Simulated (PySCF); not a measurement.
Gas-phase reaction: 2 BCl2NH2 → 2 BH + 2 Cl2 + N2H2

Method: PySCF energies plus ideal-gas RRHO corrections (1 bar). † marks an energy on the PBE0/def2-TZVP geometry and frequencies; other levels use their own. MP2 and CCSD(T) freeze the core. 6-31G* has spherical d functions here. All species are closed-shell singlets. B3LYP is the form with VWN-RPA correlation. BCl2NH2: computed as isolated molecules; such fragments, hydroxides, amides, oligomers or adducts are transient or little studied in the gas. MP2 isn't extrapolated to the basis-set limit; its ΔH°(298 K) is 2085.6 kJ in def2-SVP and 2013.8 kJ in def2-TZVPP. CCSD(T) isn't extrapolated to the basis-set limit; its ΔH°(298 K) is 1951.0 kJ in def2-SVP and 1888.3 kJ in def2-TZVPP. The harmonic model lacks anharmonicity and excited electronic states, which grow with temperature; levels with a mode under 35 cm⁻¹ are left out. Internal rotation in BCl2NH2 is treated as a harmonic vibration of one conformer, which makes the entropy rough.

ΔH° and ΔS° at 298 K: B3LYP/6-31G* 1937 kJ, 421 J/K; BLYP/def2-TZVP† 1832 kJ, 419 J/K; CCSD(T)/def2-SVP† 1951 kJ, 419 J/K; HF/def2-TZVP† 1842 kJ, 419 J/K; MP2/def2-TZVPP† 2014 kJ, 419 J/K.

**Question.** With the heat capacities included, give log10 K (1 bar) at 600, 1200, 1400, 1600, 2000 K from B3LYP/6-31G*, BLYP/def2-TZVP†, CCSD(T)/def2-SVP†, HF/def2-TZVP†, MP2/def2-TZVPP†.

**Answer.** 
```json
[
 {"T (K)": "600", "B3LYP/6-31G*": "-146.6", "BLYP/def2-TZVP†": "-137.6", "CCSD(T)/def2-SVP†": "-147.9", "HF/def2-TZVP†": "-138.5", "MP2/def2-TZVPP†": "-153.4"},
 {"T (K)": "1200", "B3LYP/6-31G*": "-62.5", "BLYP/def2-TZVP†": "-58.0", "CCSD(T)/def2-SVP†": "-63.2", "HF/def2-TZVP†": "-58.5", "MP2/def2-TZVPP†": "-65.9"},
 {"T (K)": "1400", "B3LYP/6-31G*": "-50.5", "BLYP/def2-TZVP†": "-46.7", "CCSD(T)/def2-SVP†": "-51.1", "HF/def2-TZVP†": "-47.1", "MP2/def2-TZVPP†": "-53.5"},
 {"T (K)": "1600", "B3LYP/6-31G*": "-41.6", "BLYP/def2-TZVP†": "-38.2", "CCSD(T)/def2-SVP†": "-42.1", "HF/def2-TZVP†": "-38.6", "MP2/def2-TZVPP†": "-44.2"},
 {"T (K)": "2000", "B3LYP/6-31G*": "-29.1", "BLYP/def2-TZVP†": "-26.4", "CCSD(T)/def2-SVP†": "-29.5", "HF/def2-TZVP†": "-26.7", "MP2/def2-TZVPP†": "-31.2"}
]
```
